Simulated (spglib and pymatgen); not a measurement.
Space group P6₃/mmc (No. 194); a = 8.247 Å, b = 8.247 Å, c = 8.521 Å, α = 90.00°, β = 90.00°, γ = 120.00°

```tsv
atom	site	symmetry	x	y	z
Nd	6h	mm2	0.5033	0.0066	0.2500
Nd	2b	-6m2	0.0000	0.0000	0.2500
Si	12k	.m.	0.1659	0.3317	0.0005
Pd	4f	3m.	0.3333	0.6667	0.0118
```

The cell is strained by +2 % along [001]; perpendicular directions and fractional coordinates are kept.

Question: What space group results, and how do the sites split?

Answer: Hexagonal, point group 6/mmm (order 24, from 24), Pearson symbol hP24. Geometry alone; nothing is said of energy. Sites in one of the equivalent settings:

Space group P6₃/mmc (No. 194); a = 8.247 Å, b = 8.247 Å, c = 8.692 Å, α = 90.00°, β = 90.00°, γ = 120.00°

| atom | site | symmetry | x | y | z |
|---|---|---|---|---|---|
| Nd | 6h | mm2 | 0.5033 | 0.0066 | 0.2500 |
| Nd | 2b | -6m2 | 0.0000 | 0.0000 | 0.2500 |
| Si | 12k | .m. | 0.1659 | 0.3317 | 0.0005 |
| Pd | 4f | 3m. | 0.3333 | 0.6667 | 0.0118 |

Structure: Materials Project mp-1210018, relaxed with DFT. (spglib and pymatgen; tolerance 0.01 Å.)
